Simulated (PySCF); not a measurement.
Gas-phase reaction: 2 HCN + 6 H + C₄H₁₀ (isobutane) = 2 (CH₃)₃N

Computed with PySCF and rigid-rotor harmonic-oscillator thermochemistry at 1 bar. † marks an energy on the PBE0/def2-TZVP geometry and frequencies; other levels use their own. MP2 freezes the core. Open shells (unrestricted): H (multiplicity 2); the rest are closed-shell singlets. B3LYP is the form with VWN-RPA correlation. MP2 isn't extrapolated to the basis-set limit.

MP2/def2-SVP† gives ΔH°(298 K) = -1332 kJ.

Problem. What do BLYP/def2-TZVP†, B3LYP/def2-TZVP†, PBE/def2-SVP give?

Solution. BLYP/def2-TZVP†: -1414 kJ; B3LYP/def2-TZVP†: -1481 kJ; PBE/def2-SVP: -1497 kJ. For scale, ΔH°(298 K) is -1332 kJ at this level, -1494 kJ at ωB97M-V/def2-TZVP†, and runs from -1983 to -1130 kJ over the 18 levels computed.
